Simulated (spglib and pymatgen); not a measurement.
YbCu₄Au in F-43m

Space group F-43m (No. 216); a = b = c = 7.066 Å, α = β = γ = 90.00°

| atom | site | symmetry | x | y | z |
|---|---|---|---|---|---|
| Yb | 4a | -43m | 0.0000 | 0.0000 | 0.0000 |
| Cu | 16e | .3m | 0.3751 | 0.3751 | 0.3751 |
| Au | 4d | -43m | 0.7500 | 0.7500 | 0.7500 |

Task: List all atoms of the conventional cell.

Result: 24 atoms, in fractional coordinates:

| atom | x | y | z |
|---|---|---|---|
| Yb | 0.0000 | 0.0000 | 0.0000 |
| Yb | 0.0000 | 0.5000 | 0.5000 |
| Yb | 0.5000 | 0.0000 | 0.5000 |
| Yb | 0.5000 | 0.5000 | 0.0000 |
| Cu | 0.1250 | 0.1250 | 0.3750 |
| Cu | 0.1250 | 0.3750 | 0.1250 |
| Cu | 0.1250 | 0.6250 | 0.8750 |
| Cu | 0.1250 | 0.8750 | 0.6250 |
| Cu | 0.3750 | 0.1250 | 0.1250 |
| Cu | 0.3750 | 0.3750 | 0.3750 |
| Cu | 0.3750 | 0.6250 | 0.6250 |
| Cu | 0.3750 | 0.8750 | 0.8750 |
| Cu | 0.6250 | 0.1250 | 0.8750 |
| Cu | 0.6250 | 0.3750 | 0.6250 |
| Cu | 0.6250 | 0.6250 | 0.3750 |
| Cu | 0.6250 | 0.8750 | 0.1250 |
| Cu | 0.8750 | 0.1250 | 0.6250 |
| Cu | 0.8750 | 0.3750 | 0.8750 |
| Cu | 0.8750 | 0.6250 | 0.1250 |
| Cu | 0.8750 | 0.8750 | 0.3750 |
| Au | 0.2500 | 0.2500 | 0.7500 |
| Au | 0.2500 | 0.7500 | 0.2500 |
| Au | 0.7500 | 0.2500 | 0.2500 |
| Au | 0.7500 | 0.7500 | 0.7500 |

Coordinates from mp-1077165 of the Materials Project (computed, not measured). Worked out with spglib and pymatgen to 0.01 Å.
